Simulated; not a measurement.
# Se on Ir(111): change of the work function, part 3 of 3

Aim: the work function of Ir(111) at several coverages of Se (fcc site), and the dipole that each adsorbate carries.

Plane-wave DFT, PBE, built-in PAW.

So far, work function, upper face (eV): step 2 (the clean slab) 5.49; step 3 (17 atoms, coverage 0.25 ML, cell 2x2) 4.63.

**4. The covered slab, k-mesh 12×12×1, coverage 1 ML**

System of this step: Se/Ir(111). The cell holds 5 atoms: 4 Ir and 1 Se. Its edges and angles: a = 2.715 Å, b = 2.715 Å, c = 26.819 Å, α = 90.0°, β = 90.0°, γ = 60.0°. Vacuum lies along c.

Another coverage, to see how the dipoles act on each other as their distance changes.

File input.yaml:

```yaml
crystal:
  lattice:
    - [2.7152900398, 0.0, 0.0]
    - [1.3576450199, 2.3515101531, 0.0]
    - [0.0, 0.0, 26.8191686175]
  atoms:
    - { symbol: Ir, position: [0.0, 0.0, 0.3355808723] }
    - { symbol: Ir, position: [0.3333333333, 0.3333333333, 0.4182465606] }
    - { symbol: Ir, position: [0.6666666667, 0.6666666667, 0.5008160158] }
    - { symbol: Ir, position: [0.0, 0.0, 0.5829890967] }
    - { symbol: Se, position: [0.3333333333, 0.3333333333, 0.6644191277] }
kpoints:
  mp_grid: { grid: [12, 12, 1] }
hamiltonian:
  xc: pbe
scf:
  occupations: { method: fermi_dirac, width: 0.1 }
  convergence: { dr2_threshold: 1.0e-08 }
efield:
  axis: 3
  dipole_correction: true
  ramp_position: 0.97
  ramp_width: 0.06
relax:
  f_tol: 0.02
  max_steps: 60
  constraints: [{ sites: [0, 1] }]
output:
  write_potential: true
  write_density: true
  volumetric_format: npy
```

The run is started by

```console
$ dft run input.yaml --threads 4 --pin off --max-ram 6144MiB --backend cpu --events-out ev --progress --plain --runs-dir out
```

Numbers of over 12 decimals in the logs are rounded to 6 here.

Log:

```text
[...]
Crystal: 5 atoms, lattice volume = 171.241 Å³
Basis set: ecut = 420 eV, 3383 PW (Γ), exchange–correlation on 40×40×360 points (8 copies of the dense FFT grid, shifted against one another)
Bands: 51, of which v1, the nominal top of the filled ones, is band 42 counted from 1 (41 counted from 0)
Symmetry: 6 space group operations
[...]
k-points: 19 of 144 (time reversal used)
[...]
SCF iter   1: F=—  HF=-53208.601015 eV  |F-HF|=—  |Δ(HF+E_count)|=         —  Δρ=1.70e-2  dr2=1.28e1  ethr=1.77e-3  p=0.101 e·Å  D=1.07e-1 V/Å  ΔV_dip=-2.86 eV  dr2_dipole=4.78e0  V_vac-E_F(+/−)=2.48/5.34 eV  ⟨swp⟩=9.2  Hψ=4361  notcnv=0  defer=3
[...]
SCF iter  10: F=-53208.345459 eV  HF=-53208.345459 eV  |F-HF|=1.19e-8  |Δ(HF+E_count)|=   5.78e-9  Δρ=7.95e-7  dr2=1.41e-9  ethr=1.19e-11  p=0.065 e·Å  D=6.84e-2 V/Å  ΔV_dip=-1.83 eV  dr2_dipole=1.44e-12  V_vac-E_F(+/−)=3.67/5.51 eV  ⟨swp⟩=8.8  Hψ=7507  notcnv=0
SCF 1 converged in 10 iterations: F = -53208.345459 eV  dr2 = 1.41e-9
[...]
relax step   1: F+E_penalty+E_count = -53208.34545938 eV  Δ(F+E_penalty+E_count) = +0.000e0 eV  max|allowed force component| = 4.901e-1 eV/Å  Δτ_max = 0.0000 Å  (10 SCF iters, accepted)
[...]
SCF iter   9: F=-53208.342152 eV  HF=-53208.342152 eV  |F-HF|=4.87e-9  |Δ(HF+E_count)|=   5.16e-8  Δρ=1.02e-6  dr2=3.61e-9  ethr=1.19e-11  p=0.065 e·Å  D=6.86e-2 V/Å  ΔV_dip=-1.84 eV  dr2_dipole=6.51e-12  V_vac-E_F(+/−)=3.66/5.50 eV  ⟨swp⟩=10.9  Hψ=7374  notcnv=0
SCF 2 converged in 9 iterations: F = -53208.342152 eV  dr2 = 3.61e-9
[...]
relax step   2: F+E_penalty+E_count = -53208.34215248 eV  Δ(F+E_penalty+E_count) = +3.307e-3 eV  max|allowed force component| = 2.599e-1 eV/Å  Δτ_max = 0.1436 Å  (9 SCF iters, rejected (line search))
SCF iter   1: F=—  HF=-53208.367130 eV  |F-HF|=—  |Δ(HF+E_count)|=         —  Δρ=4.58e-3  dr2=3.32e-1  ethr=2.79e-3  p=0.065 e·Å  D=6.86e-2 V/Å  ΔV_dip=-1.84 eV  dr2_dipole=1.41e-1  V_vac-E_F(+/−)=3.64/5.49 eV  ⟨swp⟩=4.2  Hψ=2188  notcnv=0  defer=7
[...]
SCF iter   9: F=-53208.359803 eV  HF=-53208.359803 eV  |F-HF|=4.10e-9  |Δ(HF+E_count)|=   3.62e-8  Δρ=7.47e-7  dr2=1.06e-9  ethr=1.19e-11  p=0.065 e·Å  D=6.88e-2 V/Å  ΔV_dip=-1.85 eV  dr2_dipole=1.22e-12  V_vac-E_F(+/−)=3.66/5.50 eV  ⟨swp⟩=10.5  Hψ=6990  notcnv=0
SCF 3 converged in 9 iterations: F = -53208.359803 eV  dr2 = 1.06e-9
relax step   3: F+E_penalty+E_count = -53208.35980269 eV  Δ(F+E_penalty+E_count) = -1.434e-2 eV  max|allowed force component| = 7.598e-2 eV/Å  Δτ_max = 0.0606 Å  (9 SCF iters, accepted)
[...]
relax step   4: F+E_penalty+E_count = -53208.36013885 eV  Δ(F+E_penalty+E_count) = -3.362e-4 eV  max|allowed force component| = 2.700e-2 eV/Å  Δτ_max = 0.0044 Å  (7 SCF iters, accepted)
SCF iter   1: F=—  HF=-53208.360202 eV  |F-HF|=—  |Δ(HF+E_count)|=         —  Δρ=1.38e-4  dr2=5.56e-5  ethr=5.19e-7  p=0.065 e·Å  D=6.90e-2 V/Å  ΔV_dip=-1.85 eV  dr2_dipole=6.48e-7  V_vac-E_F(+/−)=3.65/5.50 eV  ⟨swp⟩=2.5  Hψ=1786  notcnv=0  defer=8
[...]
SCF iter   6: F=-53208.360185 eV  HF=-53208.360185 eV  |F-HF|=2.28e-9  |Δ(HF+E_count)|=   1.69e-8  Δρ=7.36e-7  dr2=3.92e-9  ethr=1.19e-11  p=0.065 e·Å  D=6.91e-2 V/Å  ΔV_dip=-1.85 eV  dr2_dipole=1.83e-9  V_vac-E_F(+/−)=3.65/5.50 eV  ⟨swp⟩=10.7  Hψ=6982  notcnv=0
SCF 5 converged in 6 iterations: F = -53208.360185 eV  dr2 = 3.92e-9
relax step   5: F+E_penalty+E_count = -53208.36018543 eV  Δ(F+E_penalty+E_count) = -4.658e-5 eV  max|allowed force component| = 3.239e-4 eV/Å  Δτ_max = 0.0019 Å  (6 SCF iters, accepted)
[...]
SCF converged after 6 iterations
Free energy (F): -53208.360185 eV
[...]
Internal energy: -53208.194931 eV  (E = F + TS)
E sigma→0 (E₀):  -53208.277558 eV
Entropy (-TS):   -0.165254 eV (-33.051 meV/atom)
Fermi energy:    7.388659 eV
Dipole field:    D = 0.069147 V/Å  (p = 0.065436 e·Å, saw-weighted, corrected)
Work function:   Φ+ = 3.6452 eV   Φ− = 5.4996 eV
[...]
--- Forces (eV/Å), atoms counted from 1 ---
  atom   1  Ir     0.00000000    -0.00000000     0.14350680
  atom   2  Ir    -0.00000000    -0.00000000    -0.14413128
  atom   3  Ir     0.00000000    -0.00000000     0.00032388
  atom   4  Ir     0.00000000     0.00000000     0.00017141
  atom   5  Se     0.00000000    -0.00000000     0.00012329
  max |Σ_I F_I| component: 5.91e-6 eV/Å
--- Band table (eV; the first three rows and the last of 19) ---
  k-point 0: bands = [... 38 lower, 6.1682, 6.1682, 6.3744, 6.3744, 7.1461, 7.1461, 7.1462, 8.0325, ... 5 higher]
  k-point 1: bands = [... 38 lower, 5.8670, 5.9385, 6.2643, 6.4255, 6.5275, 7.1528, 7.5785, 8.0486, ... 5 higher]
  k-point 2: bands = [... 38 lower, 5.2206, 5.7202, 5.7277, 6.4094, 6.6324, 7.1500, 8.0620, 8.0823, ... 5 higher]
  k-point 18: bands = [... 38 lower, 5.5879, 6.0490, 7.1050, 7.6003, 7.7193, 7.7273, 8.5324, 12.2466, ... 5 higher]
--- Relaxed structure (5 steps of the walk, 4 accepted, 0 SCFs on fresh bases) ---
  F+E_penalty+E_count = -53208.36018543 eV   max|allowed force component| = 3.239e-4 eV/Å
  atoms:
[...]
- { symbol: Ir, position: [0.333333, 0.333333, 0.4182465606] }
    - { symbol: Ir, position: [0.666667, 0.666667, 0.501101] }
[...]
- { symbol: Se, position: [0.333333, 0.333333, 0.666104] }
```

It took 17 s on 4 threads of Intel Xeon Platinum 8375C at 2.90GHz (Ice Lake), shared host; peak memory 0.63 GiB.

The steps of the relaxation:

| step | energy less that of the first step (eV) | largest force component (eV/Å) |
| --- | --- | --- |
| 1 | 0.0000 | 0.4901 |
| 2 | 0.0033 | 0.2599 |
| 3 | -0.0143 | 0.0760 |
| 4 | -0.0147 | 0.0270 |
| 5 | -0.0147 | 0.0003 |

Relaxation step 2 was tried and not accepted.

Forces are held to the 6 operations that the run works with; a distortion that breaks them can't arise in this run.

The atoms that moved most (Å):

| atom | dx | dy | dz | length |
| --- | --- | --- | --- | --- |
| Ir4 | 0.000 | 0.000 | 0.066 | 0.066 |
| Se5 | 0.000 | 0.000 | 0.045 | 0.045 |
| Ir3 | 0.000 | 0.000 | 0.008 | 0.008 |

Final coordinates:

```xyz
5
Lattice="2.7153 0.0000 0.0000 1.3576 2.3515 0.0000 0.0000 0.0000 26.8192" Properties=species:S:1:pos:R:3
Ir    0.0000    0.0000    9.0000
Ir    1.3576    0.7838   11.2170
Ir    2.7153    1.5677   13.4391
Ir    0.0000    0.0000   15.7008
Se    1.3576    0.7838   17.8644
```

This step gave:

* energy at zero smearing: -53208.2776 eV
* work function, upper face: 3.645 eV
* work function, lower face: 5.500 eV
* dipole along the normal: 0.06544 e·Å
* step between the vacuum levels: -1.854 eV

Running mean over 2.217 Å of the planar mean; the ramp of the sawtooth is left out. The electron's electrostatic potential energy less the Fermi level by z:

| z (Å) | electron's electrostatic potential energy less the Fermi level (eV) |
| --- | --- |
| 3.5 | 5.50 |
| 4.0 | 5.50 |
| 4.5 | 5.50 |
| 5.0 | 5.49 |
| 5.5 | 5.48 |
| 6.0 | 5.42 |
| 6.5 | 5.19 |
| 7.0 | 4.29 |
| 7.5 | 0.782 |
| 8.0 | -5.50 |
| 8.5 | -10.8 |
| 9.0 | -12.7 |
| 9.5 | -13.1 |
| 10.0 | -13.3 |
| 10.5 | -13.4 |
| 11.0 | -13.5 |
| 11.5 | -13.5 |
| 12.0 | -13.5 |
| 12.5 | -13.5 |
| 13.0 | -13.5 |
| 13.5 | -13.4 |
| 14.0 | -13.2 |
| 14.5 | -12.9 |
| 15.0 | -13.1 |
| 15.5 | -13.5 |
| 16.0 | -13.7 |
| 16.5 | -12.6 |
| 17.0 | -9.58 |
| 17.5 | -7.53 |
| 18.0 | -6.65 |
| 18.5 | -4.63 |
| 19.0 | -1.60 |
| 19.5 | 1.35 |
| 20.0 | 3.11 |
| 20.5 | 3.53 |
| 21.0 | 3.62 |
| 21.5 | 3.64 |
| 22.0 | 3.64 |
| 22.5 | 3.65 |
| 23.0 | 3.65 |
| 23.5 | 3.65 |

The relaxation took 5 steps and lowered the energy by 0.015 eV; the largest force on the free atoms ends at 3.2e-4 eV/Å.

The covered face has 3.65 eV, -1.84 eV against the clean one; the bare back face has moved by +0.01 eV, a measure of how thin the slab is.

**5. Work function against coverage**

This step: plane-wave DFT, PBE, built-in PAW; work function against coverage.

The runs are now put side by side.

Numbers from this step:

```yaml
work_function_of_the_clean_face: 5.486 eV
largest_change_of_the_work_function: -1.841 eV
```

Work function of the covered face against coverage:

| coverage (adsorbates/nm²) | work function of the covered face (eV) |
| --- | --- |
| 0.00 | 5.49 |
| 3.92 | 4.63 |
| 15.66 | 3.65 |

The dipole per adsorbate comes from the change of the cell's dipole. Coverage, by row:

| coverage (1/nm²) | coverage (ML) | work function (eV) | change (eV) | dipole per adsorbate, positive end outwards (debye) | mean height of the added atoms over the highest substrate atom (Å) |
| --- | --- | --- | --- | --- | --- |
| 3.915 | 0.25 | 4.628 | -0.858 | 0.59 | 1.868 |
| 15.66 | 1 | 3.645 | -1.841 | 0.313 | 2.164 |

**6. Outcome**

* work function of the clean face: 5.49 eV
* work function at 0.25 ML: 4.63 eV
* work function at 1 ML: 3.65 eV
* dipole per adsorbate at 0.25 ML, positive end outwards: 0.59 D

Se lowers the work function of Ir(111) at the lowest coverage, by 0.86 eV: the adsorbate layer has its positive end outwards. An electronegative adsorbate that lowers the work function shows that charge transfer alone doesn't fix the sign: the pushed-back electron tail of the metal and the adsorbate's own polarisation count too. At the highest coverage the adsorbates are pressed to about 2.7 Å, closer than unbonded atoms of this kind usually come, so a real layer may not reach it. The slab has 4 layers, at the tabulated experimental lattice constant, one starting site was run, and quantum-size effects of a slab this thin can reach one or two tenths of an eV.

[Logs are printed without paths, hosts, clocks, repeated set-up lines and the standing remarks that a program may print on its own settings, such as how far it seeks lower states.]

[Hosts, paths, dates, database ids (printed as entryN), source tags and the programs' standing remarks are cut or masked in the printed files.]

[Maps of the electrostatic potential energy from the program leave out the sawtooth potential of an applied field or a dipole correction, so their vacuum need not be flat; planar profiles and work functions include it.]
